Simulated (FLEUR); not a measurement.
# ErSF: parallel and opposed starts, part 3 of 3

A self-consistent run ends on one state, which hangs on the start. Several orders of ErSF are started in FLEUR and their energies compared.

FLEUR MaX-R8.1; PBE with U = 6 eV on Er f; all-electron FLAPW, Dirac cores, scalar-relativistic bands.

So far. Step 2 (Run 1 (ferro ++)): After 29 cycles the largest moment stands at 2.99 μB. Step 3 (Start 2: antiferro +-): It lies level with the first start, and its largest moment is 2.99 μB against 2.99 μB.

### 5. Spin–orbit coupling, moments along [001]

Level of this step: PBE with U = 6 eV on Er f; all-electron FLAPW, Dirac cores, scalar-relativistic bands with spin-orbit coupling (FLEUR).

Spin–orbit coupling ties the spins to the lattice and lets orbital moments form.

A new self-consistent run of the start antiferro +-, with the moments along z. Here n_mmp_mat seeds f states of whole m by Hund's three rules.

Input file inp.xml:

```
<?xml version="1.0" encoding="UTF-8" standalone="no"?>
<fleurInput fleurInputVersion="0.39">
   <comment>
      ErSF
   </comment>
   <calculationSetup>
      <cutoffs Kmax="3.7" Gmax="11.1" GmaxXC="11.1" numbands="190"/>
      <scfLoop itmax="130" minDistance="0.0001" maxIterBroyd="15" imix="Anderson" alpha="0.05" precondParam="0.0" spinf="2.0" sdNocoIR="T"/>
      <coreElectrons ctail="T" frcor="F" kcrel="0" coretail_lmax="0"/>
      <xcFunctional name="pbe" relativisticCorrections="F"/>
      <magnetism jspins="2"/>
      <soc l_soc="T" theta="0.0" phi="0.0" spav="F"/>
      <expertModes spex="0" secvar="F"/>
      <geometryOptimization l_f="F" forcealpha="1.0" forcemix="BFGS" epsdisp="0.00001" epsforce="0.00001"/>
      <ldaU l_linMix="F" mixParam="0.05" spinf="1.0"/>
   </calculationSetup>
   <cell>
      <bzIntegration valenceElectrons="70.0" mode="hist" fermiSmearingEnergy="0.00293995">
         <kPointListSelection listName="default-1"/>
         <xi:include xmlns:xi="http://www.w3.org/2001/XInclude" href="kpts.xml"> </xi:include>
      </bzIntegration>
      <xi:include xmlns:xi="http://www.w3.org/2001/XInclude" href="sym.xml"> </xi:include>
      <bulkLattice scale="1.0">
         <bravaisMatrix>
            <row-1>    7.0791030353640600     0.0000000000000000     0.0000000000000000</row-1>
            <row-2>    0.0000000000000000     7.0791030353640600     0.0000000000000000</row-2>
            <row-3>    0.0000000000000000     0.0000000000000000    12.8754599773496388</row-3>
         </bravaisMatrix>
      </bulkLattice>
   </cell>
   <atomSpecies>
      <species name="Erbium (Er3.000" element="Er" atomicNumber="68">
         <mtSphere radius="2.8" gridPoints="925" logIncrement="0.014"/>
         <atomicCutoffs lmax="10" lnonsphr="8"/>
         <electronConfig flipSpins="F">
            <coreConfig>(1s1/2) (2s1/2) (2p1/2) (2p3/2) (3s1/2) (3p1/2) (3p3/2) (4s1/2) (3d3/2) (3d5/2) (4p1/2) (4p3/2) (4d3/2) (4d5/2)</coreConfig>
            <valenceConfig>(5s1/2) (5p1/2) (5p3/2) (6s1/2) (4f5/2) (4f7/2)</valenceConfig>
            <stateOccupation state="(4f5/2)" spinUp="3.0" spinDown="2.1428571428571"/>
            <stateOccupation state="(4f7/2)" spinUp="4.0" spinDown="2.8571428571429"/>
         </electronConfig>
         <energyParameters s="6" p="6" d="5" f="4"/>
         <ldaU l="3" U="6.0" J="0.0" l_amf="F"/>
         <lo type="SCLO" l="0" n="5" eDeriv="0"/>
         <lo type="SCLO" l="1" n="5" eDeriv="0"/>
      </species>
      <species name="Erbium (Er-3.000" element="Er" atomicNumber="68">
         <mtSphere radius="2.8" gridPoints="925" logIncrement="0.014"/>
         <atomicCutoffs lmax="10" lnonsphr="8"/>
         <electronConfig flipSpins="F">
            <coreConfig>(1s1/2) (2s1/2) (2p1/2) (2p3/2) (3s1/2) (3p1/2) (3p3/2) (4s1/2) (3d3/2) (3d5/2) (4p1/2) (4p3/2) (4d3/2) (4d5/2)</coreConfig>
            <valenceConfig>(5s1/2) (5p1/2) (5p3/2) (6s1/2) (4f5/2) (4f7/2)</valenceConfig>
            <stateOccupation state="(4f5/2)" spinUp="2.1428571428571" spinDown="3.0"/>
            <stateOccupation state="(4f7/2)" spinUp="2.8571428571429" spinDown="4.0"/>
         </electronConfig>
         <energyParameters s="6" p="6" d="5" f="4"/>
         <ldaU l="3" U="6.0" J="0.0" l_amf="F"/>
         <lo type="SCLO" l="0" n="5" eDeriv="0"/>
         <lo type="SCLO" l="1" n="5" eDeriv="0"/>
      </species>
      <species name="Sulfur (S)" element="S" atomicNumber="16">
         <mtSphere radius="2.33" gridPoints="771" logIncrement="0.015"/>
         <atomicCutoffs lmax="8" lnonsphr="6"/>
         <electronConfig flipSpins="F">
            <coreConfig>(1s1/2) (2s1/2) (2p1/2) (2p3/2)</coreConfig>
            <valenceConfig>(3s1/2) (3p1/2) (3p3/2)</valenceConfig>
            <stateOccupation state="(3p1/2)" spinUp="0.666667" spinDown="0.666667"/>
            <stateOccupation state="(3p3/2)" spinUp="1.333333" spinDown="1.333333"/>
         </electronConfig>
         <energyParameters s="3" p="3" d="3" f="4"/>
      </species>
      <species name="Fluorine (F)" element="F" atomicNumber="9">
         <mtSphere radius="1.62" gridPoints="537" logIncrement="0.02"/>
         <atomicCutoffs lmax="6" lnonsphr="4"/>
         <electronConfig flipSpins="F">
            <coreConfig>(1s1/2)</coreConfig>
            <valenceConfig>(2s1/2) (2p1/2) (2p3/2)</valenceConfig>
            <stateOccupation state="(2p1/2)" spinUp="0.833333" spinDown="0.833333"/>
            <stateOccupation state="(2p3/2)" spinUp="1.666667" spinDown="1.666667"/>
         </electronConfig>
         <energyParameters s="2" p="2" d="3" f="4"/>
      </species>
   </atomSpecies>
   <atomGroups>
      <atomGroup species="Erbium (Er3.000">
         <relPos label="                   1">1.000/2.000 .0000000000 .2286400000</relPos>
         <force calculate="T" relaxXYZ="TTT"/>
      </atomGroup>
      <atomGroup species="Erbium (Er-3.000">
         <relPos label="                   2">.0000000000 1.000/2.000 -.2286400000</relPos>
         <force calculate="T" relaxXYZ="TTT"/>
      </atomGroup>
      <atomGroup species="Sulfur (S)">
         <relPos label="                   3">1.000/2.000 .0000000000 -.3551000000</relPos>
         <force calculate="T" relaxXYZ="TTT"/>
      </atomGroup>
      <atomGroup species="Sulfur (S)">
         <relPos label="                   4">.0000000000 1.000/2.000 .3551000000</relPos>
         <force calculate="T" relaxXYZ="TTT"/>
      </atomGroup>
      <atomGroup species="Fluorine (F)">
         <relPos label="                   5">.0000000000 .0000000000 .0000000000</relPos>
         <relPos label="                   6">1.000/2.000 1.000/2.000 .0000000000</relPos>
         <force calculate="T" relaxXYZ="TTT"/>
      </atomGroup>
   </atomGroups>
   <output dos="F" band="F" slice="F">
      <bandDOS minEnergy="-.5*Htr" maxEnergy="0.5*Htr" sigma="0.015" storeEVData="T"/>
      <plotting iplot="0" polar="F">
         <plot TwoD="T" vec1="  1.0  0.0  0.0" vec2="  0.0  1.0  0.0" vec3="  0.0  0.0  1.0" zero="  0.0  0.0  0.0" file="plot"/>
      </plotting>
      <moessbauerParams electricFieldGradient="F" isomerShift="F" coreHyperfine="F" valenceHyperfine="F"/>
   </output>
</fleurInput>
```

Input file crystal.txt:

```
ErSF
&input film=F cartesian=F /
3.74610000000  0.00000000000  0.00000000000
0.00000000000  3.74610000000  0.00000000000
0.00000000000  0.00000000000  6.81340000000
1.8897261246
1.0 1.0 1.0

6
68 0.50000000000  0.00000000000  0.22864000000 : 3.000
68 0.00000000000  0.50000000000  0.77136000000 : -3.000
16 0.50000000000  0.00000000000  0.64490000000
16 0.00000000000  0.50000000000  0.35510000000
9 0.00000000000  0.00000000000  0.00000000000
9 0.50000000000  0.50000000000  0.00000000000

&soc 0.0000000 0.0000000 /
&kpt div1=6 div2=6 div3=6 gamma=T /
```

Started as:

```sh
OMP_NUM_THREADS=1 inpgen -f crystal.txt > inpgen.log  # inp.xml is then edited as shown
OMP_NUM_THREADS=1 mpirun -n 4 fleur_MPI > fleur.log
```

Output:

```text
[banner, memory and clock lines left out]
Welcome to FLEUR        (www.flapw.de)
      MaX-Release 8.1          (www.max-centre.eu)

 ========== k-point set info ==========
 Selected k-point list: default-1
 k-point list type: mesh
 0 x 0 x 0
 Number of k points: 68

 [... set-up left out ...]
 Iteration:     1   Distance:      35.13386302 me/bohr^3
 Iteration:     2   Distance:      29.63726688 me/bohr^3
 Iteration:     3   Distance:      26.14861276 me/bohr^3
 Iteration:     4   Distance:      56.85556451 me/bohr^3
 Iteration:     5   Distance:      15.55717864 me/bohr^3
 Iteration:     6   Distance:       7.36969334 me/bohr^3
 Iteration:     7   Distance:       4.70668268 me/bohr^3
 Iteration:     8   Distance:       3.62694251 me/bohr^3
[... lines left out ...]
[... 39 iterations left out ...]
[... lines left out ...]
 Iteration:    54   Distance:       0.08570509 me/bohr^3
 Iteration:    55   Distance:       0.08867879 me/bohr^3
 Iteration:    56   Distance:       0.06253641 me/bohr^3
 Iteration:    57   Distance:       0.06407792 me/bohr^3
 Iteration:    58   Distance:       0.06371292 me/bohr^3
 Iteration:    59   Distance:       0.06332057 me/bohr^3

--- out.xml (last complete iteration) ---
<iteration numberForCurrentRun="   59" overallNumber="   59">
         [... left out ...]
         <bandgap value="0.7291564950" units="eV"/>
         <sumValenceSingleParticleEnergies value="-12.4632428377" units="Htr"/>
         <FermiEnergy value="0.2864570990" units="Htr"/>
         [... left out ...]
         <magneticMomentsInMTSpheres units="muBohr">
            <globalMagMoment atomType="1" vec="0.00000   0.00000   2.97583"/>
            <globalMagMoment atomType="2" vec="0.00000   0.00000  -2.97579"/>
            <globalMagMoment atomType="3" vec="0.00000   0.00000  -0.00320"/>
            <globalMagMoment atomType="4" vec="0.00000   0.00000   0.00319"/>
            <globalMagMoment atomType="5" vec="0.00000   0.00000   0.00000"/>
         </magneticMomentsInMTSpheres>
         <orbitalMomentsInMTSpheres units="muBohr">
            <globalMagMoment atomType="1" vec="0.00000   0.00000   5.87095"/>
            <globalMagMoment atomType="2" vec="0.00000   0.00000  -5.87086"/>
            <globalMagMoment atomType="3" vec="0.00000   0.00000   0.01333"/>
            <globalMagMoment atomType="4" vec="0.00000   0.00000  -0.01333"/>
            <globalMagMoment atomType="5" vec="0.00000   0.00000   0.00000"/>
         </orbitalMomentsInMTSpheres>
         [... left out ...]
         <totalEnergy value="   -27198.1323048114" units="Htr">
            <sumOfEigenvalues value="   -16609.9219726942">
               <coreElectrons value="-16597.4587298565"/>
               <valenceElectrons value="-12.4632428377"/>
            </sumOfEigenvalues>
         [... left out ...]
            <freeEnergy value="-27198.1323954317"/>
            <extrapolationTo0K value="-27198.1323501216"/>
         </totalEnergy>
         [... left out ...]
         <ldaUDensityMatrixConvergence>
            <distance spin="1" distance="0.004645"/>
            <distance spin="2" distance="0.004655"/>
         </ldaUDensityMatrixConvergence>
         <densityConvergence units="me/bohr^3">
            <chargeDensity spin="1" distance="0.0431587069"/>
            <chargeDensity spin="2" distance="0.0438919601"/>
            <overallChargeDensity distance="0.0597399500"/>
            <spinDensity distance="0.0633205705"/>
         </densityConvergence>
      </iteration>
```

It took 29 min on 4 MPI ranks of Arm Neoverse V1, shared host; peak memory 0.98 GiB.

The run was cut off at its time limit.

After 59 cycles the density distance stands at 0.063 me/bohr³, above the threshold of 0.0001.

### 6. Summary of results

* lowest state found: antiferromagnetic (typed antiferro +-)
* largest site spin moment: 2.99 μB
* next finished state: ferromagnetic, 0.0795 meV a seeded atom higher

**Reading.** The lowest state found is antiferromagnetic, reached from the start antiferro +-, with moments up to 2.99 μB. The two lowest states lie so close that the mesh, the functional or spin–orbit coupling could swap them. The self-consistent run with spin–orbit coupling gave no result. Only 2 starts were tried; other patterns of signs, canted and longer-period orders were not. Open f shells have many stationary orbital fillings, so the state need not be the lowest, and spin-only moments miss the orbital part.

[Logs and program files are shortened in this print: banners, set-up blocks, solver, clock and traceback lines can be left out without a mark of their own.]

[Logs are printed without paths, hosts, clocks, repeated set-up lines and the standing remarks that a program may print on its own settings, such as how far it seeks lower states.]

[Hosts, paths, dates, database ids (printed as entryN), source tags and the programs' standing remarks are cut or masked in the printed files.]

[Where a cell is said to come from a database of computed structures, the database is the Materials Project.]
